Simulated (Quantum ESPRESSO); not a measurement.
**How field gradients follow strain in K3ScBr6 (Fm-3m)**

```xyz
10
Lattice="0.0000 5.6984 5.6984 5.6984 0.0000 5.6984 5.6984 5.6984 0.0000" Properties=species:S:1:pos:R:3 pbc="T T T"
K      8.5476     8.5476     8.5476
K      2.8492     2.8492     2.8492
K      5.6984     5.6984     5.6984
Sc     0.0000     0.0000     0.0000
Br     2.6381     5.6984     5.6984
Br     8.7587     5.6984     5.6984
Br     5.6984     2.6381     5.6984
Br     5.6984     8.7587     5.6984
Br     5.6984     5.6984     2.6381
Br     5.6984     5.6984     8.7587
```
The cell comes from the Materials Project (a computed structure). It is K3ScBr6 in Fm-3m; whether this form has been observed was not checked. Stability against distortions was not tested. The run has no spin polarisation.

Isotropic strain: all lattice vectors are scaled together, so the volume changes by about three times as much; fractional positions kept.

Method: field gradients by a PBE PAW density (pw.x of a modified build of Quantum ESPRESSO, JTH datasets) with the all-electron reconstruction of Petrilli and co-workers, 20 Ha, k-mesh 4×4×4 through Γ. Values are those of the named site's first atom. Cores are frozen. Against all-electron runs on small test molecules, this scheme's |Vzz| missed by +10 % on K, −11 % on Sc, −5 % on Br.

```json
[
 {"lattice scale factor": "0.98", "Vzz Br (a.u.)": "0.843"},
 {"lattice scale factor": "1", "Vzz Br (a.u.)": "1.036"},
 {"lattice scale factor": "1.02", "Vzz Br (a.u.)": "1.212"}
]
```
